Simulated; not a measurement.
Seven cases of atomisation energy with Al to Br (electronic energies, kcal/mol); geometries: B3LYP-D3(BJ)/def2-TZVP. The cases were drawn at random from those of this class that have a high level and all functionals, leaving out states under which another spin lies or may lie. Left out are anions, K, Ca, elements past Kr, ionisation of Li, Na and Mg, pi-pi* triplets of linear molecules and other triplets made from a closed-shell parent. Runs that doubt their state, and full CI more than 15 mEh from coupled cluster, are set aside; a case stays where another high level and all functionals remain. AFQMC serves as high level only in triple zeta or larger, with a steady walk, a bar under 0.8 kcal/mol and agreement with other high levels or trials where they ran; where none ran, an unstable determinant or (outside 3d species) a high T1 diagnostic also bars it, so strongly correlated cases are thinned. No case was kept or dropped by the size of a functional's miss. High levels with a bar over 0.5 kcal/mol are left out too, and the seventh case lies inside the range of the six. Affinities count positive where energy is released, gaps as the second state minus the first. B3LYP is by the program in def2-TZVPD. High levels: P = CCSD(T)/CBS(cc-pV(Q+d)Z,cc-pV(5+d)Z) + [CCSDT(Q) - CCSD(T)]/cc-pV(5+d)Z + [FCI - CCSDT(Q)]/cc-pV(D+d)Z + core + X2C; Q = CCSD(T)/CBS(cc-pV(Q+d)Z,cc-pV(5+d)Z) + [CCSDT(Q) - CCSD(T)]/cc-pV(D+d)Z + core + X2C; R = CCSD(T)/CBS(cc-pV(Q+d)Z,cc-pV(5+d)Z) + [CCSDT(Q) - CCSD(T)]/cc-pV(T+d)Z + core + X2C; S = CCSD(T)/CBS(cc-pV(T+d)Z,cc-pV(Q+d)Z) + [CCSDT(Q) - CCSD(T)]/cc-pV(D+d)Z + core + X2C; T = CCSD(T)/CBS(def2-TZVPP,def2-QZVPP) + [CCSDT(Q) - CCSD(T)]/def2-SVP. UHF or UKS for unpaired electrons; spin-orbit terms are left out. Correlated methods leave the cores frozen (noble-gas shells, and filled d and f shells in the p block). Rows without X2C or -DK are non-relativistic. CBS(X,Y): correlation extrapolated as X^-3, Hartree-Fock from the larger set (Q,5: extrapolated as (X+1)exp(-9√X)). A bracket is a step between two methods taken in the basis named. The functionals are non-relativistic, so their misses hold any scalar relativity. 'core' is core correlation in cc-pwCVTZ (1s frozen past Ne), 'X2C' scalar relativity in cc-pVTZ-DK, both at CCSD(T). Full CI freezes restricted core orbitals, also for open shells; the composite that ends in it estimates full CI at the basis-set limit. Where a partner has so few electrons that a lower coupled-cluster level is exact, that level stands in. Spin-orbit terms, left out, reach several kcal/mol for Br and I, and more for heavier atoms. The restricted determinant of H2Si ([SiH2], singlet) is unstable towards broken spin symmetry in at least one set run. The restricted determinant of C2HCl3 (ClC=C(Cl)Cl, singlet) is unstable towards broken spin symmetry in at least one set run.

```
case                                                     B3LYP  level  high level
-------------------------------------------------------  -----  -----  ----------
CHBr2Cl (SMILES ClC(Br)Br)                               308.1      T       319.4
SiH2 (SMILES [SiH2])                                     153.7      P       153.6
C2HCl3 (SMILES ClC=C(Cl)Cl)                              484.0      Q       499.0
SiHSF3 (trifluoro(sulfanyl)silane, SMILES F[Si](F)(F)S)  574.6      Q       596.5
C2H5S (SMILES C([CH2])S, doublet)                        657.3      S       661.9
BHCl2 (SMILES ClBCl)                                     308.6      R       314.4
SiH2Cl2 (SMILES Cl[SiH2]Cl)                              345.3      Q    withheld
```

Task: Fit a straight line from B3LYP to the high level over the first six rows by least squares, predict the seventh, and compare with the calculation.

Result: Means: B3LYP 414.38, high level 424.13. Sxx = 179966, Sxy = 183848, slope 1.0216, intercept +0.80 kcal/mol; residual standard deviation 7.6 kcal/mol. Seventh row: 1.0216·(345.3) +0.80 = 353.6 kcal/mol. The calculation gave 357.3 kcal/mol: the line differs from it by -3.7, B3LYP itself by -12.0.
